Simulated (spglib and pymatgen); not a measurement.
Space group R-3m, hexagonal axes (No. 166); a = 5.266 Å, b = 5.266 Å, c = 12.111 Å, α = 90.00°, β = 90.00°, γ = 120.00°

| atom | site | symmetry | x | y | z |
|---|---|---|---|---|---|
| Zr | 6c | 3m | 0.0000 | 0.0000 | 0.3741 |
| V | 9d | .2/m | 0.5000 | 0.5000 | 0.5000 |
| Fe | 3a | -3m | 0.0000 | 0.0000 | 0.0000 |

Problem. Do the factor-group analysis of the Γ-point phonons.

Solution. Point group -3m, 6 atoms in the primitive cell, 18 modes. Γ = A1g + Eg + A1u + 4A2u + 5Eu. Acoustic: A2u + Eu. IR active: 3A2u + 4Eu. Raman active: A1g + Eg. Silent: A1u. (Labels as in phonopy's character tables, standard setting.)

Coordinates from mp-1215479 of the Materials Project (computed, not measured). By spglib and pymatgen, symprec 0.01 Å.
